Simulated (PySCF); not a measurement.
Gas-phase reaction: SbF3 + 4 CF3 → SbF5 + 2 C2F5

Energies from PySCF, thermal terms from the rigid-rotor harmonic-oscillator model, ideal gas at 1 bar. † marks an energy on the PBE0/def2-TZVP geometry and frequencies. MP2 and CCSD(T) freeze the core. Open shells (unrestricted): CF3 (multiplicity 2), C2F5 (multiplicity 2); the rest are closed-shell singlets. Sb: scalar-relativistic def2 core potential, no spin-orbit coupling. C2F5: computed as isolated molecules; such fragments, hydroxides, amides, oligomers or adducts are transient or little studied in the gas. MP2 isn't extrapolated to the basis-set limit. CCSD(T) isn't extrapolated to the basis-set limit.

```
level               ΔH°(298 K), kJ
------------------  --------------
BLYP/def2-TZVP†               -238
CCSD(T)/def2-SVP†       (withheld)
HF/def2-TZVP†                 -183
MP2/def2-SVP†           (withheld)
PBE/def2-TZVP†                -284
PBE0/def2-QZVP†         (withheld)
r2SCAN/def2-TZVP†             -307
ωB97M-V/def2-TZVP†      (withheld)
```

**Question.** Fill in the missing entries.

**Answer.** 
- CCSD(T)/def2-SVP†, ΔH°(298 K), kJ: -283
- MP2/def2-SVP†, ΔH°(298 K), kJ: -306
- PBE0/def2-QZVP†, ΔH°(298 K), kJ: -302
- ωB97M-V/def2-TZVP†, ΔH°(298 K), kJ: -344
